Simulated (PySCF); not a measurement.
Gas-phase reaction: SnH4 + SnCl2 ⇌ SnH3Cl + SnHCl

Energies from PySCF, thermal terms from the rigid-rotor harmonic-oscillator model, ideal gas at 1 bar. † marks an energy on the PBE0/def2-TZVP geometry and frequencies; other levels use their own. MP2 and CCSD(T) freeze the core. All species are closed-shell singlets. Sn: scalar-relativistic def2 core potential, no spin-orbit coupling. SnH3Cl, SnHCl: computed as isolated molecules; such fragments, hydroxides, amides, oligomers or adducts are transient or little studied in the gas. MP2 isn't extrapolated to the basis-set limit. CCSD(T) isn't extrapolated to the basis-set limit.

```csv
level,"ΔH°(298 K), kJ"
BLYP/def2-TZVP†,[?]
CCSD(T)/def2-SVP†,61
M06-2X/def2-TZVP†,57
MP2/def2-TZVPP†,[?]
PBE/def2-TZVP†,[?]
PBE0/def2-QZVP†,66
PBE0/def2-SVP†,68
PBE0/def2-TZVP,66
r2SCAN/def2-TZVP†,70
LDA/def2-TZVP†,[?]
ωB97X-V/def2-TZVP†,63
```

Question: Some entries are withheld; supply them.

Answer: 
- BLYP/def2-TZVP†, ΔH°(298 K), kJ: 71
- MP2/def2-TZVPP†, ΔH°(298 K), kJ: 70
- PBE/def2-TZVP†, ΔH°(298 K), kJ: 71
- LDA/def2-TZVP†, ΔH°(298 K), kJ: 77
